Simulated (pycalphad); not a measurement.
Source of the numbers: pycalphad with the COST 507 light-alloy database (1999); pressure 1 atm. The database dates from 1999; later assessments differ in places, in temperatures and in the compounds included. Phase fractions are per mole of atoms.

Problem. Give the equilibrium state of Ti-96.57W (wt.%) at 3150 K.

Solution. BCC_A2, fraction 0.948, with 97.2 W wt.%; LIQUID, fraction 0.052, with 79.5 W wt.%.

BCC_A2 is bcc.
